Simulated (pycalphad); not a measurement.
Source of the numbers: pycalphad with the COST 507 light-alloy database (1999); pressure 1 atm. The database dates from 1999; later assessments differ in places, in temperatures and in the compounds included. Phase fractions are per mole of atoms. Diffusion is slow at the low end, where real alloys seldom reach equilibrium.

Question: Give the equilibrium state of Al-89.65Ti (wt.%) at 950 K.

Answer: hcp, fraction 0.532, with 92.0 Ti wt.%; ALM_D019, fraction 0.468, with 86.9 Ti wt.%.

Database names, with the compositions (at.%) that they take in these runs: ALM_D019: Ti 77-79 Al 21-23.
